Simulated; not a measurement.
System: Ga-vacancy pair (Ga on one host Ti site, one O site vacant) in tetragonal SrTiO3 (charge state +1). Level of theory: PBE, PAW (plane waves to 420 eV).

Settings of the input:

Input for a build of the program from before 0.2:
```yaml
basis:
  ecutwfc: 420
  ecutrho_ratio: 4
  xc_grid: 2
kpoints:
  mp_grid: { grid: [1, 1, 1], shift: [0.25, 0.25, 0.25] }
hamiltonian:
  xc: pbe
  dispersion: none
  pseudopotentials: { kind: paw }
total_charge: 1
scf:
  occupations: { method: fermi_dirac, width: 0.01 }
  n_bands: 340
  lower_state_search: "off"
neb:
  images: 5
  f_tol: 0.05
  max_iterations: 50
  parallel_images: "off"
  order_check: false
```

End of the output, shortened:

```
SCF 241 converged in 8 iterations: F = -124793.671405 eV  dr2 = 3.08e-8
SCF 242 converged in 9 iterations: F = -124793.860085 eV  dr2 = 2.54e-8
NEB iter  48: max|band force component| = 7.735e-2 eV/Å  barrier→ = 0.4996 eV  barrier← = 0.3016 eV  CI = image 3  Δτ_max = 0.0143 Å  (41 SCF iters)
SCF 243 converged in 9 iterations: F = -124794.031974 eV  dr2 = 4.44e-8
SCF 244 converged in 8 iterations: F = -124793.817925 eV  dr2 = 3.21e-8
SCF 245 converged in 6 iterations: F = -124793.562446 eV  dr2 = 4.89e-8
SCF 246 converged in 7 iterations: F = -124793.667328 eV  dr2 = 3.55e-8
SCF 247 converged in 9 iterations: F = -124793.852959 eV  dr2 = 4.49e-8
NEB iter  49: max|band force component| = 1.462e-1 eV/Å  barrier→ = 0.4994 eV  barrier← = 0.3014 eV  CI = image 3  Δτ_max = 0.0071 Å  (39 SCF iters)
SCF 248 converged in 8 iterations: F = -124794.042320 eV  dr2 = 6.64e-8
SCF 249 converged in 5 iterations: F = -124793.817980 eV  dr2 = 6.01e-8
SCF 250 converged in 6 iterations: F = -124793.562622 eV  dr2 = 7.07e-8
SCF 251 converged in 6 iterations: F = -124793.665860 eV  dr2 = 6.92e-8
SCF 252 converged in 9 iterations: F = -124793.855850 eV  dr2 = 2.37e-8
NEB iter  50: max|band force component| = 7.855e-2 eV/Å  barrier→ = 0.4993 eV  barrier← = 0.3013 eV  CI = image 3  Δτ_max = 0.0142 Å  (34 SCF iters)
Free energy (F): -124793.855850 eV
Harris-Foulkes:  -124793.855850 eV  (|F-HF|=8.93e-9)
Internal energy: -124793.855850 eV  (E = F + TS)
E sigma→0 (E₀):  -124793.855850 eV
Fermi energy:    10.646731 eV
  max |Σ_I F_I| component: 6.61e-5 eV/Å
  band table: 340 bands, the self-consistency loop's own, not solved further and not probed for missing levels
```

Question: The run ended here. Did the program accept it as a result?

Answer: No. It said: NEB band did not converge after 50 iterations: max|band force component| = 7.85e-2 eV/Å (threshold 5.0e-2); raise `neb.max_iterations` in a new run, which can start from the last band evaluated (`neb.initial_path`, with `crystal.atoms` and `neb.final_atoms` set to its first and last images), add images, or start from endpoints closer to local minima.
